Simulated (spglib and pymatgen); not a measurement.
The cell below is in an arbitrary setting: basis, origin, orientation and order of atoms are not standard.

```yaml
crystal:
  lattice:
    - [2.37441, 0.75341, 10.00179]
    - [3.28085, -3.73755, -1.91760]
    - [9.20234, -1.73342, 4.30738]
  atoms:
    - { symbol: Ho, position: [0.31513, 0.69621, 0.38297] }
    - { symbol: Ho, position: [0.98180, 0.82197, 0.59054] }
    - { symbol: Ho, position: [0.31513, 0.32197, 0.75721] }
    - { symbol: Ho, position: [0.98180, 0.19621, 0.21630] }
    - { symbol: Tc, position: [0.64847, 0.25909, 0.48675] }
    - { symbol: Tc, position: [0.30539, 0.99447, 0.57983] }
    - { symbol: Tc, position: [0.64847, 0.75909, 0.98675] }
    - { symbol: Tc, position: [0.47693, 0.00909, 0.90829] }
    - { symbol: Tc, position: [0.47693, 0.49447, 0.90829] }
    - { symbol: Tc, position: [0.82001, 0.02371, 0.06521] }
    - { symbol: Tc, position: [0.99155, 0.52371, 0.39367] }
    - { symbol: Tc, position: [0.82001, 0.50909, 0.06521] }
```

### Question
Find the space group, the conventional cell and the occupied Wyckoff positions.

### Answer
Hexagonal, point group 6/mmm, Pearson symbol hP12; the primitive cell holds 12 atoms. Sites, in one of the equivalent choices of origin:

Space group P6₃/mmc (No. 194); a = b = 5.3301 Å, c = 8.8222 Å, α = β = 90.00°, γ = 120.00°

```
atom  site  symmetry       x       y       z
----  ----  --------  ------  ------  ------
Ho      4f       3m.  0.3333  0.6667  0.0629
Tc      2a      -3m.  0.0000  0.0000  0.0000
Tc      6h       mm2  0.3431  0.1715  0.2500
```

The structure is the DFT-relaxed one (GGA, GGA+U or r2SCAN) of Materials Project entry mp-1101968. Worked out with spglib and pymatgen to 0.01 Å.
